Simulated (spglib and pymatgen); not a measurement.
The cell below is in an arbitrary setting: basis, origin, orientation and order of atoms are not standard.

```cif
data_Au2Rb6Sn8
_chemical_formula_sum 'Au2 Rb6 Sn8'
_space_group_name_H-M_alt 'P 1'
_space_group_IT_number 1
_cell_length_a 7.27416
_cell_length_b 9.83729
_cell_length_c 16.47744
_cell_angle_alpha 93.202
_cell_angle_beta 63.803
_cell_angle_gamma 137.684
loop_
_space_group_symop_operation_xyz
  'x, y, z'
loop_
_atom_site_label
_atom_site_type_symbol
_atom_site_fract_x
_atom_site_fract_y
_atom_site_fract_z
_atom_site_occupancy
Au1 Au 0.29048 0.83575 0.55871 1
Au2 Au 0.15696 0.70223 0.05871 1
Rb1 Rb 0.52904 0.57431 0.05871 1
Rb2 Rb 0.81778 0.10561 0.80127 1
Rb3 Rb 0.78802 0.59073 0.31615 1
Rb4 Rb 0.91840 0.96367 0.55871 1
Rb5 Rb 0.62966 0.43237 0.81615 1
Rb6 Rb 0.65942 0.94725 0.30127 1
Sn1 Sn 0.72303 0.48225 0.55871 1
Sn2 Sn 0.72441 0.05573 0.05871 1
Sn3 Sn 0.40749 0.07028 0.67623 1
Sn4 Sn 0.03995 0.46770 0.94119 1
Sn5 Sn 0.15093 0.48225 0.55871 1
Sn6 Sn 0.87757 0.30532 0.44119 1
Sn7 Sn 0.29651 0.05573 0.05871 1
Sn8 Sn 0.56987 0.23266 0.17623 1
```

### Question
Find the space group, the conventional cell and the occupied Wyckoff positions.

### Answer
Orthorhombic, point group mmm, Pearson symbol oP16; the primitive cell holds 16 atoms. Sites, in one of the equivalent choices of origin:

Space group Pmmn, origin choice 1 (No. 59); a = 7.2742 Å, b = 13.2187 Å, c = 6.6226 Å, α = 90.00°, β = 90.00°, γ = 90.00°

| atom | site | symmetry | x | y | z |
|---|---|---|---|---|---|
| Rb | 2a | mm2 | 0.0000 | 0.0000 | 0.5553 |
| Rb | 4e | m.. | 0.0000 | 0.2426 | 0.1708 |
| Sn | 4e | m.. | 0.5000 | 0.1175 | 0.3312 |
| Sn | 4f | .m. | 0.2860 | 0.0000 | 0.0367 |
| Au | 2b | mm2 | 0.0000 | 0.5000 | 0.3168 |

Structure: Materials Project mp-17401, relaxed with DFT. (spglib and pymatgen; tolerance 0.01 Å.)
